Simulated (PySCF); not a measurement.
ClGeH₃Zn, SMILES [Cl][Zn][GeH3].

Coordinates come from a B3LYP-D3(BJ)/def2-SVP optimisation. The structure was generated by enumeration; whether it is a known compound was not checked.

Two levels are set side by side: TDA-PBE/def2-SVPD (PySCF) and TDA-PBE0/def2-SVPD (PySCF). Vertical, same geometry. The lowest singlet is HOMO−1→LUMO 95 % with PBE and HOMO→LUMO+2 88 % with the other functional; states are paired by order. Differences are taken from unrounded values.

```tsv
quantity	TDA-PBE
lowest singlet excitation (eV)	5.68
lowest triplet excitation (TDA) (eV)	5.09
first bright state (f over 0.05) (eV)	5.94
its oscillator strength	0.10
```

Problem. These are the TDA-PBE values. What does TDA-PBE0 give? (Estimate from the structure and the level; the computed values follow.)

Solution. 
```json
[
 {"quantity": "lowest singlet excitation (eV)", "TDA-PBE0": "6.21", "TDA-PBE minus TDA-PBE0": "-0.53"},
 {"quantity": "lowest triplet excitation (TDA) (eV)", "TDA-PBE0": "5.27", "TDA-PBE minus TDA-PBE0": "-0.18"},
 {"quantity": "first bright state (f over 0.05) (eV)", "TDA-PBE0": "6.46", "TDA-PBE minus TDA-PBE0": "-0.52"},
 {"quantity": "its oscillator strength", "TDA-PBE0": "0.38", "TDA-PBE minus TDA-PBE0": "-0.28"}
]
```

Functionals without exact exchange tend to place singlet excitations lower, as here. Differences between two approximate levels are no errors against the true value.

Rough cost on one machine, each run with all the roots and properties that it gave: TDA-PBE0 against TDA-PBE about 3 times.
